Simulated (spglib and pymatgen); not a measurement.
# KNdTe2: one structure

Space group R-3m, hexagonal axes (No. 166); a = b = 4.621 Å, c = 24.597 Å, α = β = 90.00°, γ = 120.00°

| atom | site | symmetry | x | y | z |
|---|---|---|---|---|---|
| K | 3b | -3m | 0.0000 | 0.0000 | 0.5000 |
| Nd | 3a | -3m | 0.0000 | 0.0000 | 0.0000 |
| Te | 6c | 3m | 0.0000 | 0.0000 | 0.2614 |

Problem. Which lines does a powder of this crystal give with Cu Kα1 radiation (λ = 1.54056 Å)?

Solution. Simulated powder pattern, Cu Kα1, λ = 1.54056 Å (kinematic, ideal powder, no thermal factors, no anomalous dispersion; the 30 strongest lines at most, above 1 %, up to 2θ = 90°):

```csv
2θ (°),I/Imax (%),hkl
10.78,34,(0003)
22.49,5.8,(1 0 -1 1)
23.36,2.7,(0 1 -1 2)
26.55,100,(1 0 -1 4)
33.92,15,(1 0 -1 7)
36.83,36,(0 1 -1 8)
38.95,37,(1 1 -2 0)
40.53,8.9,(1 1 -2 3)
44.15,5.6,(0 0 0 12)
46.48,9.5,(0 1 -1 11)
47.76,20,(0 2 -2 4)
52.59,4.2,(0 2 -2 7)
54.69,11,(2 0 -2 8)
56.03,2.4,(0 0 0 15)
60.31,13,(1 1 -2 12)
62.21,4.0,(2 0 -2 11)
63.26,17,(2 1 -3 4)
64.93,3.5,(1 0 -1 16)
67.35,4.1,(2 1 -3 7)
69.16,11,(1 2 -3 8)
70.34,7.4,(1 1 -2 15)
70.54,6.3,(3 0 -3 0)
71.61,1.7,(3 0 -3 3)+(0 3 -3 3)
75.88,4.5,(1 2 -3 11)
77.42,3.3,(1 0 -1 19)
78.38,2.0,(0 2 -2 16)
83.64,4.0,(2 2 -4 0)
84.66,1.1,(2 2 -4 3)
87.10,4.7,(3 0 -3 12)+(0 3 -3 12)
89.70,6.6,(1 3 -4 4)
```

Structure: Materials Project mp-11740, relaxed with DFT. By spglib and pymatgen, symprec 0.01 Å.
